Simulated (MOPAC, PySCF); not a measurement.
C3H6Ge, SMILES `C=[CH][Ge][CH3]` (lower singlet; C–C–Ge–C torsion 180°), neutral singlet in the gas phase. This singlet lies 1.33 eV below the relaxed triplet at the level B3LYP-D3(BJ)/def2-TZVP (PySCF).

Cartesian coordinates (Å):
SMILES: C=[CH][Ge][CH3]
```xyz
10

C      2.2217     0.2275    -0.0764
C      0.8888     0.2593    -0.1767
Ge    -0.2028    -0.9262     0.9823
C     -1.9901    -0.3272     0.2801
H      2.8779     0.8495    -0.6796
H      2.7176    -0.4350     0.6281
H      0.4425     0.9422    -0.8985
H     -2.0352    -0.5081    -0.7989
H     -2.8253    -0.8347     0.7610
H     -2.0951     0.7527     0.4269
```
Charge 0, multiplicity 1.

All levels are single points at this geometry (B3LYP-D3(BJ)/def2-TZVP); Pople sets use spherical d functions. Orbital energies aren't observables, and empty levels follow the basis.

```
level                                     HOMO (eV)  LUMO (eV)  gap (eV)  dipole (D)  vertical IE, Delta-SCF (eV)
----------------------------------------  ---------  ---------  --------  ----------  ---------------------------
B3LYP-D3(BJ)/def2-TZVP in PySCF               -6.00      -2.57      3.43        0.88                            –
PBE-D3(BJ)/def2-TZVP in PySCF                 -5.13      -3.18      1.95        0.98                            –
B3LYP/3-21G in PySCF                          -5.67      -2.31      3.36        1.19                            –
B3LYP/6-311+G** (LANL2DZ on Ge) in PySCF      -5.95      -2.58      3.36        0.92                            –
B3LYP/6-31G* in PySCF                         -5.81      -2.41      3.40        1.29                         8.14
B3LYP/LANL2DZ in PySCF                        -5.70      -2.37      3.33        1.04                            –
BP86/6-31G* in PySCF                          -5.07      -3.13      1.94        1.42                            –
M06-2X/6-31G* in PySCF                        -7.05      -1.39      5.66        1.25                            –
PBE/6-31G* in PySCF                           -4.95      -3.01      1.94        1.43                         7.97
SVWN5/6-31G* in PySCF                         -5.05      -3.22      1.84        1.52                         8.16
HF/6-31G* in PySCF                            -8.34       0.89      9.22        1.26                         7.25
AM1 in MOPAC                                  -8.07      -1.34      6.73        1.23                            –
PM3 in MOPAC                                  -8.81      -0.79      8.02        0.28                            –
```
